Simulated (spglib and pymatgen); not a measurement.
Ca$_{5}$Sb$_{3}$ in Pnma

Space group Pnma (No. 62); a = 12.608 Å, b = 9.575 Å, c = 8.301 Å, α = β = γ = 90.00°

```tsv
atom	site	symmetry	x	y	z
Ca	8d	1	0.0778	0.5421	0.3084
Ca	4c	.m.	0.2723	0.2500	0.1815
Ca	4c	.m.	0.2078	0.2500	0.6537
Ca	4c	.m.	0.4949	0.2500	0.4650
Sb	8d	1	0.1710	0.0120	0.9382
Sb	4c	.m.	0.0156	0.2500	0.4231
```

### Question
How many optical modes are there at Γ, of which symmetry, and which show in IR and Raman spectra?

### Answer
Point group mmm, 32 atoms in the primitive cell, 96 modes. Γ = 14Ag + 10B1g + 14B2g + 10B3g + 10Au + 14B1u + 10B2u + 14B3u. Acoustic: B1u + B2u + B3u. IR active: 13B1u + 9B2u + 13B3u. Raman active: 14Ag + 10B1g + 14B2g + 10B3g. Silent: 10Au. (Labels as in phonopy's character tables, standard setting.)

The structure is the DFT-relaxed one (GGA, GGA+U or r2SCAN) of Materials Project entry mp-17564. By spglib and pymatgen, symprec 0.01 Å.
